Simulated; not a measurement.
**Ir(110) / 3 layers Ag(110) / Ir(110): resistance against film thickness**

How does the resistance across the layers grow with the film in Ir(110) / 3 layers Ag(110) / Ir(110)?

Program: an electronic-structure code. Level of theory: plane-wave DFT, PBE, PAW files; ballistic transport by layer matching (Landauer), zero bias. Results are calculated unless marked as measured.

### 1. The starting structure

The cell holds 15 atoms: 12 Ir and 3 Ag. Cell: a = 2.715 Å, b = 3.839 Å, c = 21.328 Å, α = 84.8°, β = 86.4°, γ = 90.0°. It derives from Ir and Ag. Regions: lead, 12 atoms (12 Ir); films, 3 atoms (3 Ag). The structure is stacked along c, and the current runs across the ab planes.

### 2. With 3 layers

The film is laid into the lead at the lead's in-plane lattice, and the cell closes on the lead's own image. The mesh across the current, 26×20, is finer than the density's, because channels open and close sharply across the zone. Energies from -1 to 1 eV in steps of 0.036 eV cover the slope of the Fermi function at 300 K, so the program can form a conductance.

input.yaml reads:

```yaml
crystal:
  lattice:
    - [2.7148657757, 0.0, 0.0]
    - [0.0, 3.8394, 0.0]
    - [1.3574328878, 1.9197, 21.1983683496]
  atoms:
    - { symbol: Ir, position: [0.9839913046, 0.9839913046, 0.0320173908] }
    - { symbol: Ir, position: [0.4519739138, 0.4519739138, 0.0960521724] }
    - { symbol: Ir, position: [0.919956523, 0.919956523, 0.160086954] }
    - { symbol: Ir, position: [0.3879391322, 0.3879391322, 0.2241217356] }
    - { symbol: Ir, position: [0.8559217414, 0.8559217414, 0.2881565173] }
    - { symbol: Ir, position: [0.3239043506, 0.3239043506, 0.3521912989] }
    - { symbol: Ag, position: [0.7885971034, 0.7885971034, 0.4228057931] }
    - { symbol: Ag, position: [0.25, 0.25, 0.5] }
    - { symbol: Ag, position: [0.7114028966, 0.7114028966, 0.5771942069] }
    - { symbol: Ir, position: [0.1760956494, 0.1760956494, 0.6478087011] }
    - { symbol: Ir, position: [0.6440782586, 0.6440782586, 0.7118434827] }
    - { symbol: Ir, position: [0.1120608678, 0.1120608678, 0.7758782644] }
    - { symbol: Ir, position: [0.580043477, 0.580043477, 0.839913046] }
    - { symbol: Ir, position: [0.0480260862, 0.0480260862, 0.9039478276] }
    - { symbol: Ir, position: [0.5160086954, 0.5160086954, 0.9679826092] }
kpoints:
  mp_grid: { grid: [14, 10, 2] }
hamiltonian:
  xc: pbe
scf:
  occupations: { method: fermi_dirac, width: 0.1 }
output:
  transmission: { leads: [[0, 1]], kmesh: [26, 20], e_range: [-1.0, 1.0], de: 0.036 }
  write_potential: true
  write_density: true
  volumetric_format: npy
  elf: true
```

Started as:

```console
$ dft run input.yaml --threads 4 --pin off --max-ram 8192MiB --backend cpu --events-out ev --progress --plain --runs-dir out
```

Numbers of over 12 decimals in the logs are rounded to 6 here.

Output:

```text
Warning: crystal.symmetry: narrowed to the stabiliser of the k-point mesh — unitary ops 8 → 2; excluded 6 operations that carry a point of the 14×10×2 mesh (shift [0, 0, 0]) off the mesh (the run samples exactly the mesh kpoints.mp_grid names, as under crystal.symmetry.detect: false, and its converged state has the mesh's symmetry, not the crystal's; ε∞, the Born charges and the force constants of a linear response (`dielectric:` by the response, `phonons.method: dfpt`) are averaged over those of the crystal's operations that the state keeps within a tolerance, where `mesh_tensors`, `unaveraged_element` or `gamma_mean_max_change_ev_ang2` stands beside them; [rest of the remark cut]
Engine: dft, x86_64-unknown-linux-gnu
Pseudopotentials: kind: paw
Pseudopotential: Ir, paw, valence charge 17, recommended cutoff 420 eV (normal), Ir.paw
Pseudopotential: Ag, paw, valence charge 19, recommended cutoff 420 eV (normal), Ag.paw
Functional definition: PBE
  parameter kappa = 0.804
  parameter beta = 0.066725
  exchange = pbe_x(kappa = kappa, mu = beta*pi^2/3)
  correlation = pbe_c(beta = beta)
Crystal: 15 atoms, lattice volume = 220.960 Å³
Basis set: ecut = 420 eV, 4333 PW (Γ)
Bands: 157, of which v1, the nominal top of the filled ones, is band 131 counted from 1 (130 counted from 0)
Symmetry: 2 space group operations
k-points: 144 of 280
Non-local potential: Ir, projectors of the file, l = 0: 3, l = 1: 2, l = 2: 2, l = 3: 1
Non-local potential: Ag, projectors of the file, l = 0: 3, l = 1: 2, l = 2: 2, l = 3: 1
PAW form: soft (Blöchl's): semilocal exchange-correlation on the pseudo side does not see the compensation charge
PAW one-centre angular grid: Ir, 590 points (default); XC on 64 Gauss nodes
PAW one-centre angular grid: Ag, 590 points (default); XC on 64 Gauss nodes
Initial density: superposition of atomic densities (neutral atoms: chi_scale 0, normalization atom), corrected by the library's trained network
Initial wavefunctions: pseudopotential atomic-orbital guess
Functional: x = pbe(κ = 0.804, μ = 0.219515), c = pbe(β = 0.066725)
SCF iter   1: F=—  HF=-165994.473060 eV  |F-HF|=—  |Δ(HF+E_count)|=         —  Δρ=2.44e-2  dr2=4.90e1  ethr=1.77e-3  ⟨swp⟩=5.1  Hψ=69794  notcnv=0  defer=799
preconditioner: auto → Kerker (q_TF=auto, 2.805 Å⁻¹)  [metal: Δε(μ)=0.003 eV  Ē_g=7.855 eV  σ=0.100 eV  W_gap=0.01  n_scr=70 (ndim 8)  ℏωp=29.7 eV  f_vac=0.000  D(μ)=12.50/eV (n_scr^D=128)]
SCF iter   2: F=—  HF=-165994.211930 eV  |F-HF|=—  |Δ(HF+E_count)|=   2.61e-1  Δρ=1.35e-2  dr2=2.24e1  ethr=1.77e-3  ⟨swp⟩=1.0  Hψ=26077  notcnv=0  defer=809
SCF iter   3: F=—  HF=-165993.975464 eV  |F-HF|=—  |Δ(HF+E_count)|=   2.36e-1  Δρ=3.42e-3  dr2=1.10e0  ethr=1.77e-3  ⟨swp⟩=1.8  Hψ=22064  notcnv=0  defer=809
SCF iter   4: F=—  HF=-165993.940931 eV  |F-HF|=—  |Δ(HF+E_count)|=   3.45e-2  Δρ=1.45e-3  dr2=7.12e-2  ethr=4.23e-4  ⟨swp⟩=1.0  Hψ=26078  notcnv=0  defer=880
SCF iter   5: F=—  HF=-165993.937569 eV  |F-HF|=—  |Δ(HF+E_count)|=   3.36e-3  Δρ=5.94e-4  dr2=7.00e-3  ethr=2.73e-5  ⟨swp⟩=1.0  Hψ=21599  notcnv=0  defer=880
SCF iter   6: F=—  HF=-165993.936980 eV  |F-HF|=—  |Δ(HF+E_count)|=   5.89e-4  Δρ=2.26e-4  dr2=1.70e-3  ethr=2.68e-6  ⟨swp⟩=1.2  Hψ=21747  notcnv=0  defer=880
SCF iter   7: F=—  HF=-165993.936891 eV  |F-HF|=—  |Δ(HF+E_count)|=   8.90e-5  Δρ=9.49e-5  dr2=8.03e-5  ethr=6.50e-7  ⟨swp⟩=1.7  Hψ=22447  notcnv=0  defer=880
SCF iter   8: F=—  HF=-165993.936479 eV  |F-HF|=—  |Δ(HF+E_count)|=   4.12e-4  Δρ=2.61e-5  dr2=3.02e-6  ethr=3.08e-8  ⟨swp⟩=2.0  Hψ=27928  notcnv=0  defer=880
SCF iter   9: F=—  HF=-165993.936479 eV  |F-HF|=—  |Δ(HF+E_count)|=   2.65e-7  Δρ=9.74e-6  dr2=3.54e-7  ethr=1.16e-9  ⟨swp⟩=2.0  Hψ=37539  notcnv=0  defer=880
SCF iter  10: F=-165993.936479 eV  HF=-165993.936479 eV  |F-HF|=2.19e-8  |Δ(HF+E_count)|=   4.78e-8  Δρ=2.50e-6  dr2=2.91e-8  ethr=3.83e-11  ⟨swp⟩=8.7  Hψ=58828  notcnv=0
SCF 1 converged in 10 iterations: F = -165993.936479 eV  dr2 = 2.91e-8
  greatest PAW one-centre occupation: 1.000 electrons in one spin orbital (limit 2), on the Ag atom at site 8 (counted from 0), in its partial waves of l = 0
transmission: 1024 of 10218 steps passed
transmission: 2044 of 10218 steps passed
[...]
transmission: 10218 of 10218 steps passed
SCF converged after 10 iterations
Free energy (F): -165993.936479 eV
Harris-Foulkes:  -165993.936479 eV  (|F-HF|=2.19e-8)
Internal energy: -165993.508272 eV  (E = F + TS)
E sigma→0 (E₀):  -165993.722375 eV
Entropy (-TS):   -0.428207 eV (-28.547 meV/atom)
Fermi energy:    23.740369 eV
--- Per-component energies (eV) ---
  E_band       = -1720.882346
  E_kinetic    = 9063.222202
  E_local      = -19685.832769  (includes V_loc(G=0)·N_el)
  E_nonlocal   = 1111.000017
  E_hartree    = 8057.597646
  E_xc         = -3773.335369
  E_vxc        = -4310.206335  (∫ρ·V_xc dr)
  E_paw        = -122385.548949  (= ΣΔE_a)
  E_vpaw       = -4014.260087  (= ΣTr[D̂ρ^β])
  E_aug_tail   = 0.001594  (compensation charges beyond the density's cutoff)
  E_ewald      = -38380.612644
  E_smearing   = -0.428207  (= −TS)
  E_closure    = -0.000000  (closes the sum)
  Σ components = -165993.936479   (vs F -165993.936479, Δ=0.00e0)
--- Band table (eV; the first three rows and the last of 144) ---
  k-point 0: bands = [... 127 lower, 22.9527, 22.9883, 22.9897, 23.2393, 23.5213, 23.6232, 24.0282, 24.1156, ... 22 higher]
  k-point 1: bands = [... 127 lower, 22.9344, 22.9676, 22.9857, 23.1823, 23.5417, 23.5678, 23.6248, 24.1002, ... 22 higher]
  k-point 2: bands = [... 127 lower, 22.8634, 22.9162, 22.9479, 23.1869, 23.4543, 23.7775, 23.9291, 23.9455, ... 22 higher]
  k-point 143: bands = [... 127 lower, 24.4572, 24.4574, 24.5730, 24.5960, 24.6563, 24.6571, 24.6758, 24.6873, ... 22 higher]
--- Transmission ---
  basis      : 93 plane waves across, 39 finite elements along
  points     : 262, standing for a mesh of 26 x 20
  filling    : by the input's occupations and mesh, since the crystals that have channels conduct as metals do. If one of these is a semiconductor, that mesh has misplaced its level
  energies   : 56 from -1.000000 to 0.980000 eV about the Fermi level, 0.036000 eV apart; the leads are filled to 0.000000 eV, and channels, transmission and decay are at 0.008000 eV
  crystal 0  : Ir2, at the sites [0, 1], period 2.7149 Å, over 16.29 Å; its Hamiltonian steps by up to 55.3 meV: too much for a lead, lay more layers or, if its atoms are ordered, name the step of that order
    offset         : up to 0.0000 Å between an atom of the period and one for which it stands
    filled         : 0.8 meV over the level at which it is neutral
    channels       : 2.757692e0 a spin
    conductance    : 2.0450e15 S/m² at 300 K; may be off by some 0.0 % by where its bands' edges are placed, 4.4 % from the k-mesh, 0.0 % from the distance to neutral
    slowest decay  : 0.0266 /Å at (0.5000, 0.2500)
  junction   : crystal 0 to crystal 0, -0.00 to 18.48 Å
    transmission   : 7.362028e-1 a spin
    conductance    : 5.4733e14 S/m² at 300 K (5.3699e14 on every other point, 5.4640e14 on every other energy)
    error estimate : 0.2 % from the energy spacing and 0.7 % from band edges of the leads and from resonances (wavevectors taken as independent; lower de), 5.7 % from the k-mesh, 22.6 % from the steps of its leads' Hamiltonians or their offsets (lay more layers), 0.0 % from the distance to neutral
    resistance     : 1.3382e-3 Ω µm² beyond half of each lead's own
```

It took 13 min on 4 threads of Intel Xeon Platinum 8488C (Sapphire Rapids), shared host; peak memory 3.3 GiB.

This step gave:

```yaml
free_energy: -165993.9365 eV
energy_at_zero_smearing: -165993.7224 eV
fermi_energy: 23.74 eV
cell_area: 10.42 Å²
step_of_the_lead_s_potential: 55.3 meV
ballistic_conductance_of_the_lead: 2.04e15 S/m²
estimated_errors_of_the_lead_s_conductance: 0, 4.4, 0 % (band edges, k-mesh, distance from neutral)
lead_conductance_per_cell: 2.751 G₀
conductance_of_the_junction: 5.47e14 S/m²
junction_conductance_per_cell: 0.7363 G₀
estimated_errors_of_the_junction_s_conductance: 0.2, 0.7, 5.7, 22.6, 0 % (energy step, band edges, k-mesh, leads' steps, distance from neutral)
area_resistance_that_the_stack_adds_contact_term_taken_off_spin_by_spin: 1.338 fΩ m²
```

Per spin. Transmission, zone mean against energy, zero at the Fermi level:

energy (eV), transmission, zone mean and a bar from the least value:
```
   -1.000      0.653 ##
   -0.964      0.648 #
   -0.892      0.661 ###
   -0.856      0.643 
   -0.784      0.663 ###
   -0.748      0.669 ####
   -0.676      0.658 ###
   -0.640      0.650 #
   -0.568      0.675 ######
   -0.532      0.689 ########
   -0.460      0.688 ########
   -0.424      0.692 ########
   -0.352      0.676 ######
   -0.316      0.685 #######
   -0.244      0.718 #############
   -0.208      0.697 #########
   -0.136      0.724 ##############
   -0.100      0.733 ###############
   -0.028      0.742 #################
    0.008      0.736 ################
    0.080      0.734 ###############
    0.116      0.732 ###############
    0.188      0.715 ############
    0.224      0.755 ###################
    0.296      0.760 ####################
    0.332      0.775 #######################
    0.404      0.755 ###################
    0.440      0.771 ######################
    0.512      0.775 ######################
    0.548      0.766 #####################
    0.620      0.773 ######################
    0.656      0.761 ####################
    0.728      0.770 ######################
    0.764      0.775 #######################
    0.836      0.787 ########################
    0.872      0.788 #########################
    0.944      0.819 ##############################
    0.980      0.811 #############################
```

Per spin. The open channels, zone mean, lead by energy, zero at the Fermi level:

```tsv
energy (eV)	open channels, zone mean, lead
-1.000	2.53
-0.964	2.57
-0.892	2.58
-0.856	2.51
-0.784	2.51
-0.748	2.5
-0.676	2.49
-0.640	2.49
-0.568	2.52
-0.532	2.55
-0.460	2.56
-0.424	2.56
-0.352	2.62
-0.316	2.63
-0.244	2.61
-0.208	2.64
-0.136	2.65
-0.100	2.72
-0.028	2.74
0.008	2.76
0.080	2.78
0.116	2.76
0.188	2.79
0.224	2.85
0.296	2.98
0.332	3.05
0.404	3.08
0.440	3.10
0.512	3.1
0.548	3.13
0.620	3.28
0.656	3.28
0.728	3.29
0.764	3.22
0.836	3.11
0.872	2.96
0.944	2.71
0.980	2.51
```

Transmission over k1 and k2. At 0.0080 eV from the Fermi level.

Values, 12 rows by 16 columns, each cell a mean:
```
0.00 0.00 0.43 0.72 0.75 1.20 0.90 0.60 0.45 0.70 1.05 1.08 0.63 0.79 0.13 0.00
0.00 0.01 0.38 0.73 0.97 1.17 1.18 1.04 0.96 1.10 1.21 1.09 0.89 0.67 0.13 0.00
0.01 0.11 0.48 0.92 0.99 1.00 1.04 1.03 0.86 1.11 0.99 1.00 0.98 0.80 0.30 0.05
0.16 0.62 0.67 0.86 0.99 1.13 1.05 1.06 0.81 1.07 1.12 1.04 0.96 0.78 0.66 0.45
0.35 0.84 0.93 0.77 0.93 1.09 1.21 0.97 0.72 1.19 1.21 0.97 0.90 0.80 0.91 0.79
0.30 0.87 0.73 0.57 0.66 0.65 1.15 0.66 0.68 0.76 1.09 0.58 0.68 0.57 0.82 0.77
0.35 0.88 0.89 0.58 0.90 0.92 1.19 0.83 0.70 1.00 1.16 0.85 0.88 0.62 0.89 0.82
0.23 0.70 0.85 0.85 0.98 1.18 1.14 1.05 0.78 1.18 1.20 1.05 0.94 0.83 0.84 0.55
0.07 0.32 0.46 0.90 1.00 1.02 1.00 1.00 0.77 1.04 0.99 1.01 0.99 0.73 0.39 0.22
0.00 0.03 0.43 0.87 0.98 1.07 1.16 1.13 1.04 1.15 1.14 1.03 0.95 0.79 0.18 0.01
0.00 0.00 0.45 0.57 0.86 1.28 1.00 0.78 0.67 0.85 1.16 1.14 0.72 0.65 0.13 0.00
0.00 0.01 0.33 1.09 0.57 0.54 0.64 0.37 0.22 0.48 0.64 0.44 0.88 0.87 0.12 0.00
```
Columns: k1 (b1) from -0.5 to 0.462; rows upwards: k2 (b2) from -0.5 to 0.45.

Open channels over k1 and k2. At 0.0080 eV from the Fermi level.

Values, 12 rows by 16 columns, each cell a mean:
```
0.00 0.49 3.63 3.57 3.40 3.40 3.06 3.37 3.60 3.14 3.22 3.40 3.42 3.78 2.58 0.00
0.00 0.22 2.22 3.85 4.00 4.00 3.69 3.20 3.08 3.29 3.91 4.00 3.98 3.71 0.97 0.08
0.23 0.91 1.22 2.69 2.80 2.80 3.08 3.63 3.15 3.68 2.80 2.80 2.80 2.15 1.06 0.75
4.00 3.29 1.37 1.92 2.00 2.00 2.72 3.00 3.25 2.97 2.37 2.00 2.00 1.54 2.05 3.77
5.14 4.18 2.62 1.97 2.00 2.00 2.97 3.49 3.92 3.22 2.55 2.00 2.00 1.82 3.55 4.32
6.00 5.45 4.00 2.89 2.00 2.28 2.94 3.62 4.00 3.23 2.78 2.05 2.09 3.57 4.37 5.85
5.69 4.65 3.35 2.06 2.00 2.00 2.85 3.62 4.00 3.23 2.46 2.00 2.00 2.37 3.95 4.97
4.25 3.69 1.83 1.92 2.00 2.00 3.09 3.12 3.57 3.11 2.65 2.00 2.00 1.54 2.75 3.92
1.83 1.77 1.00 1.92 2.00 2.00 2.37 3.23 3.00 3.22 2.00 2.00 2.00 1.54 1.18 2.05
0.00 0.46 1.78 3.91 4.00 4.00 3.91 3.60 3.23 3.66 4.00 4.00 4.00 3.45 0.94 0.23
0.00 0.31 3.08 3.57 3.80 3.80 3.25 3.12 3.20 3.08 3.52 3.80 3.77 3.68 1.85 0.00
0.00 0.62 4.00 3.88 2.77 2.40 2.68 3.85 4.00 3.51 2.40 2.40 3.26 4.00 3.08 0.00
```
Columns: k1 (b1) from -0.5 to 0.462; rows upwards: k2 (b2) from -0.5 to 0.45.

Electrostatic potential energy in the cb plane at fractional x = 0.644, with atoms of Ag and Ir within 0.2 Å of it. With pseudopotentials it is smooth inside the atoms' cores, unlike the true potential.

Ten even steps from '0' (-29 eV) to '9' (26 eV), each cell a mean:
```
76689996324899730158997545799998666899998789
88889997545899720048996323589996323689962137
99988888878999852368997423589996212479830002
89874468999888887789998655799996322489820001
79840027998645799998899988999998655799951003
79840016998412689987679999999999988999986447
89863137998523689985568999998899999999999999
99987778999766899987679999998899999999999999
87889998888888888898889999999999999999999999
76689997546899864589999878999999999999999999
```
Columns run along c (16.0 Å, from fractional 0.01 to 0.76 of the cell; values clipped at the 3rd and 97th percentile), rows up along b (3.8 Å). Atoms in or near the plane, at fractional coordinates: Ag at (0.58, 0.71), Ir at (0.71, 0.64).

Valence density in the cb plane at fractional x = 0.644, with atoms of Ag and Ir within 0.2 Å of it. It is the smooth field of the valence electrons, not physical close to the nuclei.

Ten steps, logarithmic in the rise over the least value, from '0' (0 e/Å³) to '9' (17 e/Å³), each cell a mean:
```
33321123554211356642113676310002454211122322
22221113444211357652114788520014787521135653
21222222232211245542114788520015899731257875
21234432212222223322112465310014798631258886
32246753112344321122211122100002465411246775
31257764212565421123331100001100122111124543
21235653112455421124432000012210000111111221
22223332212333321123332000012210000112211011
22221122222222222222221100011110000112211001
33321113443211234432111232100000111111111111
```
Columns run along c (16.0 Å, from fractional 0.01 to 0.76 of the cell), rows up along b (3.8 Å). Atoms in or near the plane, at fractional coordinates: Ag at (0.58, 0.71), Ir at (0.71, 0.64).

ELF in the cb plane at fractional x = 0.644, with atoms of Ag and Ir within 0.2 Å of it. It is the smooth field of the valence electrons, not physical close to the nuclei.

Values, 6 rows by 16 columns, each cell a mean:
```
0.29 0.26 0.29 0.46 0.27 0.45 0.52 0.23 0.43 0.39 0.17 0.29 0.39 0.25 0.33 0.34
0.30 0.31 0.31 0.30 0.30 0.36 0.42 0.24 0.45 0.46 0.16 0.41 0.66 0.24 0.50 0.54
0.29 0.47 0.41 0.30 0.32 0.31 0.31 0.27 0.25 0.24 0.17 0.29 0.48 0.23 0.47 0.57
0.29 0.51 0.47 0.28 0.51 0.32 0.26 0.33 0.24 0.16 0.18 0.17 0.20 0.29 0.31 0.34
0.30 0.32 0.32 0.30 0.33 0.30 0.28 0.31 0.24 0.16 0.20 0.16 0.22 0.34 0.25 0.23
0.29 0.27 0.29 0.33 0.29 0.32 0.33 0.28 0.22 0.19 0.18 0.17 0.20 0.32 0.26 0.23
```
Columns run along c (16.0 Å, from fractional 0.01 to 0.76 of the cell), rows up along b (3.8 Å). Atoms in or near the plane, at fractional coordinates: Ag at (0.58, 0.71), Ir at (0.71, 0.64).

The lead's potential steps by 55 meV from period to period, which the log calls too much for a lead. The program estimates the junction's conductance to 5.7 % from the k-mesh, 0 % from the leads' distance from neutral and 23 % from their steps; more lead layers would test the latter.

By hand: 1/G − 1/G_lead = 1/0.5473 − 1/2.045 = 1.34 fΩ m² with G in 10¹⁵ S/m².

(Part 1 of 3 ends here.)

[Logs are printed without paths, hosts, clocks, repeated set-up lines and the standing remarks that a program may print on its own settings, such as how far it seeks lower states.]

[Hosts, paths, dates, database ids (printed as entryN), source tags and the programs' standing remarks are cut or masked in the printed files.]
